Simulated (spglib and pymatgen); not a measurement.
Space group C2/m (No. 12); a = 12.2737 Å, b = 3.8225 Å, c = 6.7007 Å, α = γ = 90.00°, β = 103.58°

| atom | site | symmetry | x | y | z |
|---|---|---|---|---|---|
| Sr | 4i | m | 0.1170 | 0.5000 | 0.3354 |
| W | 4i | m | 0.3480 | 0.5000 | 0.1302 |
| N | 4i | m | 0.1540 | 0.0000 | 0.6050 |
| N | 4i | m | 0.0027 | 0.0000 | 0.1069 |
| N | 4i | m | 0.3205 | 0.0000 | 0.0244 |

Question: Describe the stacking of atomic layers parallel to (110) and the surface mesh of an ideal cut.

Answer: Surface mesh 6.428 Å × 6.701 Å, angle 103.0°, area 41.97 Å². The stacking repeats (up to a lateral shift) every 3.640 Å. Layers (atoms within 0.1 Å grouped), per mesh:

```csv
layer,height (Å),atoms,gap to next (Å)
1,0.00,Sr,0.23
2,0.23,N,0.61
3,0.84,N W,0.56
4,1.39,N2,0.56
5,1.95,W N,0.61
6,2.56,N,0.23
7,2.79,Sr,0.85
```

Coordinates from mp-989513 of the Materials Project (computed, not measured). By spglib and pymatgen, symprec 0.01 Å.
